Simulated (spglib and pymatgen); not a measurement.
Space group I4/mmm (No. 139); a = b = 4.0587 Å, c = 9.5962 Å, α = β = γ = 90.00°

```
atom  site  symmetry       x       y       z
----  ----  --------  ------  ------  ------
Pr      2a     4/mmm  0.0000  0.0000  0.0000
Si      4e       4mm  0.0000  0.0000  0.3672
Ni      4d      -4m2  0.0000  0.5000  0.2500
```

All Si atoms are moved by 0.15 Å along [010], the rest is kept.

Q: What space group results, and how do the sites split?

A: Orthorhombic, point group mm2 (order 4, from 16), Pearson symbol oI10. Geometry alone; nothing is said of energy. Sites in one of the equivalent settings:

Space group Imm2 (No. 44); a = 4.059 Å, b = 9.596 Å, c = 4.059 Å, α = 90.00°, β = 90.00°, γ = 90.00°

```csv
atom,site,symmetry,x,y,z
Pr,2a,mm2,0.0000,0.0000,0.0000
Si,4d,m..,0.0000,0.3672,0.0370
Ni,4d,m..,0.0000,0.2500,0.5000
```

Coordinates from mp-4439 of the Materials Project (computed, not measured). (spglib and pymatgen; tolerance 0.01 Å.)
